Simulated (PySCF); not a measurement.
Gas-phase reaction: 2 H₃SiPH₂ + H = 2 PH₃ + Si₂H₅

Method: PySCF energies (xtb for GFN2) plus ideal-gas RRHO corrections (1 bar). † marks an energy on the PBE0/def2-TZVP geometry and frequencies; other levels use their own. Open shells (unrestricted): H (multiplicity 2), Si₂H₅ (multiplicity 2); the rest are closed-shell singlets. GFN2 has no spin-polarisation term. B3LYP is the form with VWN-RPA correlation. Si₂H₅: computed as isolated molecules; such fragments, hydroxides, amides, oligomers or adducts are transient or little studied in the gas. The harmonic model lacks anharmonicity and excited electronic states, which grow with temperature; levels with a mode under 35 cm⁻¹ are left out. Internal rotation in H₃SiPH₂, Si₂H₅ is treated as a harmonic vibration of one conformer, which makes the entropy rough.

| level | ΔE electronic, kJ | ΔH°(298 K), kJ | ΔS°(298 K), J/K | ΔG°(1400 K), kJ |
|---|---|---|---|---|
| B3LYP/def2-TZVP† | -71 | -61 | 38 | -96 |
| GFN2-xTB | -68 | -57 | 33 | -81 |
| HF/def2-TZVP† | -51 | -42 | 38 | -76 |
| PBE/def2-TZVP† | -53 | -44 | 38 | -78 |
| PBE0/def2-TZVP | -51 | -41 | 38 | -76 |
ΔH° is lowest at B3LYP/def2-TZVP† and highest at PBE0/def2-TZVP. No reference value is set beside these.
